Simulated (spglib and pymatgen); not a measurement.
Space group R-3m, hexagonal axes (No. 166); a = 2.724 Å, b = 2.724 Å, c = 26.124 Å, α = 90.00°, β = 90.00°, γ = 120.00°

```tsv
atom	site	symmetry	x	y	z
Cr	6c	3m	0.0000	0.0000	0.3773
Rh	6c	3m	0.0000	0.0000	0.1221
C	3a	-3m	0.0000	0.0000	0.0000
```

Task: Do the factor-group analysis of the Γ-point phonons.

Result: Point group -3m, 5 atoms in the primitive cell, 15 modes. Γ = 2A1g + 2Eg + 3A2u + 3Eu. Acoustic: A2u + Eu. IR active: 2A2u + 2Eu. Raman active: 2A1g + 2Eg. Silent: none. (Labels as in phonopy's character tables, standard setting.)

The structure is the DFT-relaxed one (GGA, GGA+U or r2SCAN) of Materials Project entry mp-1226355. By spglib and pymatgen, symprec 0.01 Å.
